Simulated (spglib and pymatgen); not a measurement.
```cif
data_Mn8O24Se8
_chemical_formula_sum 'Mn8 Se8 O24'
_space_group_name_H-M_alt 'P21/c'
_space_group_IT_number 14
_space_group_name_Hall '-P 2ybc'
_cell_length_a 8.02258
_cell_length_b 8.30746
_cell_length_c 10.49619
_cell_angle_alpha 90.000
_cell_angle_beta 125.198
_cell_angle_gamma 90.000
loop_
_atom_site_label
_atom_site_type_symbol
_atom_site_symmetry_multiplicity
_atom_site_Wyckoff_symbol
_atom_site_fract_x
_atom_site_fract_y
_atom_site_fract_z
_atom_site_occupancy
Mn1 Mn 4 e 0.30270 0.11950 0.37650 1
Mn2 Mn 4 e 0.02820 0.29720 0.01600 1
Se1 Se 4 e 0.56950 0.37110 0.29160 1
Se2 Se 4 e 0.14160 0.50440 0.33260 1
O1 O 4 e 0.02900 0.98770 0.36930 1
O2 O 4 e 0.14810 0.31470 0.39940 1
O3 O 4 e 0.52650 0.41730 0.11490 1
O4 O 4 e 0.03000 0.09130 0.14130 1
O5 O 4 e 0.33860 0.29100 0.23550 1
O6 O 4 e 0.28530 0.70460 0.15620 1
```

Problem. Do the factor-group analysis of the Γ-point phonons.

Solution. Point group 2/m, 40 atoms in the primitive cell, 120 modes. Γ = 30Ag + 30Bg + 30Au + 30Bu. Acoustic: Au + 2Bu. IR active: 29Au + 28Bu. Raman active: 30Ag + 30Bg. Silent: none. (Labels as in phonopy's character tables, standard setting.)

The structure is the DFT-relaxed one (GGA, GGA+U or r2SCAN) of Materials Project entry mp-1202364. Analysis: spglib and pymatgen, 0.01 Å.
